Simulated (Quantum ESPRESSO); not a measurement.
# Magnetic state of KCo2As2 from several starts

Aim: find out which collinear order of KCo2As2 costs least.

Main program and level: Quantum ESPRESSO 7.5; PBE; plane waves with GBRV 1.5 PBE potentials, no spin-orbit coupling.

Report form: the programs' logs are mostly left out.

## (1) Starting point

The structure is tetragonal, space group I4/mmm (No. 139). Conventional cell: a = 3.740 Å, b = 3.740 Å, c = 13.640 Å, α = 90.00°, β = 90.00°, γ = 90.00°. Nearest to K lie 8 As at 3.37 Å and 4 K at 3.74 Å. Co has 4 As at 2.29 Å nearest. Nearest to As lie 4 Co at 2.29 Å and 4 K at 3.37 Å. Farther neighbours are not listed.

The cell comes from Materials Project 2023-11-01, a database of computed structures, and need not be the stable phase.

## (2) Run 1, typed as ferro ++

The signs are those of the starting moments on the seeded atoms, the atoms that are given a moment.

pw.in reads:

```
&CONTROL
  calculation = 'scf'
  prefix = 'pwscf'
  outdir = './tmp'
  pseudo_dir = './pseudo'
  disk_io = 'nowf'
/
&SYSTEM
  ibrav = 0
  celldm(1) = 8
  nat = 5
  ntyp = 3
  ecutwfc = 40
  ecutrho = 280
  nbnd = 38
  occupations = 'smearing'
  smearing = 'fd'
  degauss = 0.00367493
  nspin = 2
  starting_magnetization(1) = 0
  starting_magnetization(2) = 0.1176
  starting_magnetization(3) = 0
/
&ELECTRONS
  conv_thr = 1d-08
  electron_maxstep = 150
  mixing_beta = 0.3
/
ATOMIC_SPECIES
K      39.0983 k_pbe_v1.4.uspp.F.UPF
Co     58.9332 co_pbe_v1.2.uspp.F.UPF
As     74.9216 as_pbe_v1.uspp.F.UPF
CELL_PARAMETERS alat
  -0.4417161810996    0.4417161810996    1.6109695193512
   0.4417161810996   -0.4417161810996    1.6109695193512
   0.4417161810996    0.4417161810996   -1.6109695193512
ATOMIC_POSITIONS crystal
K       0.0000000000    0.0000000000    0.0000000000
Co      0.7500000000    0.2500000000    0.5000000000
Co      0.2500000000    0.7500000000    0.5000000000
As      0.3465498600    0.3465498600    0.0000000000
As      0.6534501400    0.6534501400    0.0000000000
K_POINTS automatic
12 12 12 0 0 0
```

Run with:

```bash
$ OMP_NUM_THREADS=1 mpirun -n 8 pw.x -nk 8 -in pw.in > pw.out
```

The job ended after 7 min (8 MPI ranks of Arm Neoverse V1, shared host; peak memory 2 GiB).

Spin moment in the atom's sphere by atom:

| atom | spin moment in the atom's sphere (μB) |
| --- | --- |
| K1 | 0.0000 |
| Co2 | 0.0001 |
| Co3 | 0.0001 |
| As4 | 0.0000 |
| As5 | 0.0000 |

This step gave:

```
smearing term TS       : 0.01903 eV
magnetization          : 0 μB
absolute magnetization : 0 μB
final state            : non-magnetic
```

## (3) Start 2: antiferro +−

Changes to pw.in since step 2:

```diff
@@ -11,6 +11,6 @@
   nat = 5
-  ntyp = 3
+  ntyp = 4
   ecutwfc = 40
   ecutrho = 280
-  nbnd = 38
+  nbnd = 36
   occupations = 'smearing'
@@ -21,3 +21,4 @@
   starting_magnetization(2) = 0.1176
-  starting_magnetization(3) = 0
+  starting_magnetization(3) = -0.1176
+  starting_magnetization(4) = 0
 /
@@ -30,3 +31,4 @@
 K      39.0983 k_pbe_v1.4.uspp.F.UPF
-Co     58.9332 co_pbe_v1.2.uspp.F.UPF
+Co1    58.9332 co_pbe_v1.2.uspp.F.UPF
+Co2    58.9332 co_pbe_v1.2.uspp.F.UPF
 As     74.9216 as_pbe_v1.uspp.F.UPF
@@ -38,4 +40,4 @@
 K       0.0000000000    0.0000000000    0.0000000000
-Co      0.7500000000    0.2500000000    0.5000000000
-Co      0.2500000000    0.7500000000    0.5000000000
+Co1     0.7500000000    0.2500000000    0.5000000000
+Co2     0.2500000000    0.7500000000    0.5000000000
 As      0.3465498600    0.3465498600    0.0000000000
```

Elapsed: 7.8 min, on 8 MPI ranks; peak memory 2.2 GiB.

Spin moment in the atom's sphere by atom:

| atom | spin moment in the atom's sphere (μB) |
| --- | --- |
| K1 | 0.0000 |
| Co2 | 0.0002 |
| Co3 | -0.0002 |
| As4 | 0.0000 |
| As5 | 0.0000 |

Numbers from this step:

- smearing term TS: 0.01903 eV
- magnetization: 0 μB
- absolute magnetization: 0 μB
- final state: non-magnetic

## (4) Run 3 (antiferro q=(0,1/2,0) +−+−)

The cell is doubled to 10 atoms to hold this order. The wavevector q is in fractions of the reciprocal vectors of the crystal's primitive cell, as the cells of these inputs are built from it; moments change sign between cells as cos(2π q·R).

pw.in reads:

```
&CONTROL
  calculation = 'scf'
  prefix = 'pwscf'
  outdir = './tmp'
  pseudo_dir = './pseudo'
  disk_io = 'nowf'
/
&SYSTEM
  ibrav = 0
  celldm(1) = 8
  nat = 10
  ntyp = 4
  ecutwfc = 40
  ecutrho = 280
  nbnd = 68
  occupations = 'smearing'
  smearing = 'fd'
  degauss = 0.00367493
  nspin = 2
  starting_magnetization(1) = 0
  starting_magnetization(2) = 0.1176
  starting_magnetization(3) = -0.1176
  starting_magnetization(4) = 0
/
&ELECTRONS
  conv_thr = 2d-08
  electron_maxstep = 150
  mixing_beta = 0.3
/
ATOMIC_SPECIES
K      39.0983 k_pbe_v1.4.uspp.F.UPF
Co1    58.9332 co_pbe_v1.2.uspp.F.UPF
Co2    58.9332 co_pbe_v1.2.uspp.F.UPF
As     74.9216 as_pbe_v1.uspp.F.UPF
CELL_PARAMETERS alat
  -0.4417161810996    0.4417161810996    1.6109695193512
   0.8834323621992   -0.8834323621992    3.2219390387023
   0.4417161810996    0.4417161810996   -1.6109695193512
ATOMIC_POSITIONS crystal
K       0.0000000000    0.0000000000    0.0000000000
K       0.0000000000    0.5000000000    0.0000000000
Co1     0.7500000000    0.1250000000    0.5000000000
Co2     0.7500000000    0.6250000000    0.5000000000
Co1     0.2500000000    0.3750000000    0.5000000000
Co2     0.2500000000    0.8750000000    0.5000000000
As      0.3465498600    0.1732749300    0.0000000000
As      0.3465498600    0.6732749300    0.0000000000
As      0.6534501400    0.3267250700    0.0000000000
As      0.6534501400    0.8267250700    0.0000000000
K_POINTS automatic
12 6 12 0 0 0
```

It took 54 min on 8 MPI ranks; peak memory 5.4 GiB.

Spin moment in the atom's sphere by atom:

| atom | spin moment in the atom's sphere (μB) |
| --- | --- |
| K1 | 0.0000 |
| K2 | 0.0000 |
| Co3 | -0.0001 |
| Co4 | 0.0001 |
| Co5 | -0.0001 |
| Co6 | 0.0001 |
| As7 | 0.0000 |
| As8 | 0.0000 |
| As9 | 0.0000 |
| As10 | 0.0000 |

Read from the output:

```yaml
smearing_term_ts: 0.03805 eV
magnetization: 0 μB
absolute_magnetization: 0 μB
final_state: non-magnetic
```

## (5) Run 4, typed as no spin polarisation

pw.in reads:

```
&CONTROL
  calculation = 'scf'
  prefix = 'pwscf'
  outdir = './tmp'
  pseudo_dir = './pseudo'
  disk_io = 'nowf'
/
&SYSTEM
  ibrav = 0
  celldm(1) = 8
  nat = 5
  ntyp = 3
  ecutwfc = 40
  ecutrho = 280
  nbnd = 36
  occupations = 'smearing'
  smearing = 'fd'
  degauss = 0.00367493
/
&ELECTRONS
  conv_thr = 1d-08
  electron_maxstep = 150
  mixing_beta = 0.3
/
ATOMIC_SPECIES
K      39.0983 k_pbe_v1.4.uspp.F.UPF
Co     58.9332 co_pbe_v1.2.uspp.F.UPF
As     74.9216 as_pbe_v1.uspp.F.UPF
CELL_PARAMETERS alat
  -0.4417161810996    0.4417161810996    1.6109695193512
   0.4417161810996   -0.4417161810996    1.6109695193512
   0.4417161810996    0.4417161810996   -1.6109695193512
ATOMIC_POSITIONS crystal
K       0.0000000000    0.0000000000    0.0000000000
Co      0.7500000000    0.2500000000    0.5000000000
Co      0.2500000000    0.7500000000    0.5000000000
As      0.3465498600    0.3465498600    0.0000000000
As      0.6534501400    0.6534501400    0.0000000000
K_POINTS automatic
12 12 12 0 0 0
```

Elapsed: 3.2 min, on 8 MPI ranks; peak memory 1.2 GiB; 26 min of CPU time.

Read from the output:

* smearing term TS: 0.01903 eV
* final state: non-magnetic (no spin polarisation)

## (6) Ranking

An order is kept where moments of 0.15 μB or more survive with the typed signs; meshes match where a doubled cell samples the same k points as the first cell.

Orders:

| start | final state | typed order kept | energy over the lowest (meV a seeded atom) | largest site moment (μB) | net moment (μB a cell of the first run) | mesh matched | CPU time (s) |
| --- | --- | --- | --- | --- | --- | --- | --- |
| ferro ++ | non-magnetic | no | 0.05941 | 0 | 0 | yes | 3336 |
| antiferro +- | non-magnetic | no | 0.05939 | 0 | 0 | yes | 3753 |
| antiferro q=(0,1/2,0) +-+- | non-magnetic | no | 0.0594 | 0 | 0 | yes | 25684 |
| no spin polarisation | non-magnetic | - | 0 | 0 | 0 | yes | 1552 |

## (7) Outcome

```yaml
lowest_state_found: non-magnetic (from ferro ++, antiferro +-, antiferro q=(0,1/2,0) +-+- and no spin polarisation)
largest_site_moment: 0 μB
```

In words: The lowest state carries no moment, and no start kept one. This is the lowest of 4 collinear or spinless starts, no proof of the ground state.

[Logs and program files are shortened in this print: banners, set-up blocks, solver, clock and traceback lines can be left out without a mark of their own.]

[Logs are printed without paths, hosts, clocks, repeated set-up lines and the standing remarks that a program may print on its own settings, such as how far it seeks lower states.]

[Hosts, paths, dates, database ids (printed as entryN), source tags and the programs' standing remarks are cut or masked in the printed files.]

[Where a cell is said to come from a database of computed structures, the database is the Materials Project.]
